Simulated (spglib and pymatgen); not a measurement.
Space group Cmcm (No. 63); a = 4.417 Å, b = 18.505 Å, c = 6.812 Å, α = 90.00°, β = 90.00°, γ = 90.00°

```
atom  site  symmetry       x       y       z
----  ----  --------  ------  ------  ------
Li      8f       m..  0.0000  0.1888  0.5596
Nd      4c       m2m  0.0000  0.6585  0.2500
Nd      4c       m2m  0.0000  0.4477  0.2500
Si      4c       m2m  0.0000  0.2803  0.2500
Si      8f       m..  0.0000  0.0575  0.0758
```

Question: Decompose the zone-centre vibrations into irreducible representations and say which are IR or Raman active.

Answer: Point group mmm, 14 atoms in the primitive cell, 42 modes. Γ = 7Ag + 5B1g + 2B2g + 7B3g + 2Au + 7B1u + 7B2u + 5B3u. Acoustic: B1u + B2u + B3u. IR active: 6B1u + 6B2u + 4B3u. Raman active: 7Ag + 5B1g + 2B2g + 7B3g. Silent: 2Au. (Labels as in phonopy's character tables, standard setting.)

Question: Can this crystal be polar, piezoelectric or chiral, and how many independent tensor components has it?

Answer: 
```
Property                                                                                Value
------------------------  -------------------------------------------------------------------
Point group                                                                               mmm
Centre of inversion                                                                       yes
Chiral (Sohncke) group                                                                     no
Spontaneous polarisation                                                            forbidden
Dielectric tensor                                       3 independent; non-zero ε11, ε22, ε33
Piezoelectric tensor                                                                 all zero
Elastic tensor            9 independent; non-zero C11, C12, C13, C22, C23, C33, C44, C55, C66
```

(Cartesian frame: a along x, b in the xy plane; Voigt indices.)

Coordinates from mp-571109 of the Materials Project (computed, not measured). Worked out with spglib and pymatgen to 0.01 Å.
